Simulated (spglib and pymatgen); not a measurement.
A powder of YZnPd is hexagonal.

Simulated powder pattern, Mo Kα, λ = 0.71073 Å (kinematic, ideal powder, no thermal factors, no anomalous dispersion; the 18 strongest lines at most, above 1 %, up to 2θ = 45°):

```json
[
 {"2θ (°)": "11.26", "I/Imax (%)": "16"},
 {"2θ (°)": "12.38", "I/Imax (%)": "9.0"},
 {"2θ (°)": "15.44", "I/Imax (%)": "82"},
 {"2θ (°)": "16.77", "I/Imax (%)": "100"},
 {"2θ (°)": "17.24", "I/Imax (%)": "37"},
 {"2θ (°)": "19.57", "I/Imax (%)": "47"},
 {"2θ (°)": "20.24", "I/Imax (%)": "43"},
 {"2θ (°)": "21.15", "I/Imax (%)": "29"},
 {"2θ (°)": "23.57", "I/Imax (%)": "8.3"},
 {"2θ (°)": "25.88", "I/Imax (%)": "12"},
 {"2θ (°)": "27.41", "I/Imax (%)": "19"},
 {"2θ (°)": "28.97", "I/Imax (%)": "28"},
 {"2θ (°)": "30.09", "I/Imax (%)": "11"},
 {"2θ (°)": "30.54", "I/Imax (%)": "36"},
 {"2θ (°)": "34.64", "I/Imax (%)": "21"},
 {"2θ (°)": "36.54", "I/Imax (%)": "13"},
 {"2θ (°)": "37.07", "I/Imax (%)": "10"},
 {"2θ (°)": "43.41", "I/Imax (%)": "11"}
]
```

### Question
Assign Miller indices and find the cell.

### Answer
Centring P, a = 7.245 Å, b = 7.245 Å, c = 3.872 Å, α = 90.00°, β = 90.00°, γ = 120.00°. Lines: 11.26° (1 1 -2 0), 12.38° (1 0 -1 1), 15.44° (1 1 -2 1), 16.77° (2 0 -2 1), 17.24° (2 1 -3 0), 19.57° (3 0 -3 0), 20.24° (2 1 -3 1), 21.15° (0002), 23.57° (3 1 -4 0), 25.88° (3 1 -4 1), 27.41° (2 1 -3 2), 28.97° (3 0 -3 2), 30.09° (4 1 -5 0), 30.54° (3 2 -5 1), 34.64° (2 0 -2 3)+(5 0 -5 1), 36.54° (2 1 -3 3)+(4 2 -6 1), 37.07° (4 1 -5 2), 43.41° (3 2 -5 3). The structure behind the pattern has space group P-62m (No. 189); the lines alone need not fix it.

The structure is the DFT-relaxed one (GGA, GGA+U or r2SCAN) of Materials Project entry mp-1078813. Analysis: spglib and pymatgen, 0.01 Å.
